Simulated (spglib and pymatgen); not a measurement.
Lu$_{2}$C$_{3}$ in I-43d

Space group I-43d (No. 220); a = 8.0114 Å, b = 8.0114 Å, c = 8.0114 Å, α = 90.00°, β = 90.00°, γ = 90.00°

| atom | site | symmetry | x | y | z |
|---|---|---|---|---|---|
| Lu | 16c | .3. | 0.1999 | 0.1999 | 0.1999 |
| C | 24d | 2.. | 0.0410 | 0.5000 | 0.2500 |

**Question.** Describe the stacking of atomic layers parallel to (111) and the surface mesh of an ideal cut.

**Answer.** Surface mesh 11.330 Å × 11.330 Å, angle 120.0°, area 111.17 Å². The stacking repeats (up to a lateral shift) every 2.313 Å. Layers (atoms within 0.1 Å grouped), per mesh:

```tsv
layer	height (Å)	atoms	formal charge	gap to next (Å)
1	0.00	C3	-6	0.40
2	0.40	C3 Lu3	+3	0.25
3	0.65	Lu	+3	0.51
4	1.16	C3	-6	0.40
5	1.56	C3 Lu3	+3	0.25
6	1.81	Lu	+3	0.51
```

With formal charges Lu +3, C -2: the layers are charged, but a repeat unit that starts at layer 3 has no dipole, Tasker type II (non-polar for that cut).

Structure: Materials Project mp-15319, relaxed with DFT. Worked out with spglib and pymatgen to 0.01 Å.
